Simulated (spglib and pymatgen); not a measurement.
**Er$_{2}$TeO$_{2}$: a form to analyse**

Space group I4/mmm (No. 139); a = b = 3.8740 Å, c = 12.3108 Å, α = β = γ = 90.00°

```csv
atom,site,symmetry,x,y,z
Er,4e,4mm,0.0000,0.0000,0.3364
Te,2a,4/mmm,0.0000,0.0000,0.0000
O,4d,-4m2,0.0000,0.5000,0.2500
```

Q: Compute the powder pattern for Cu Kα radiation (λ = 1.54184 Å).

A: Simulated powder pattern, Cu Kα, λ = 1.54184 Å (kinematic, ideal powder, no thermal factors, no anomalous dispersion; the 30 strongest lines at most, above 1 %, up to 2θ = 90°):

| 2θ (°) | I/Imax (%) | hkl |
|---|---|---|
| 14.39 | 3.5 | (002) |
| 24.08 | 2.2 | (101) |
| 31.77 | 100 | (103) |
| 32.69 | 40 | (110) |
| 44.14 | 8.8 | (006) |
| 44.27 | 1.9 | (114) |
| 46.91 | 19 | (200) |
| 56.00 | 23 | (116) |
| 57.76 | 37 | (213) |
| 66.37 | 11 | (206) |
| 68.51 | 6.1 | (220) |
| 73.41 | 8.9 | (109) |
| 77.49 | 7.8 | (303) |
| 78.00 | 7.0 | (310) |
| 85.18 | 5.6 | (226) |

Structure: Materials Project mp-1178355, relaxed with DFT. By spglib and pymatgen, symprec 0.01 Å.
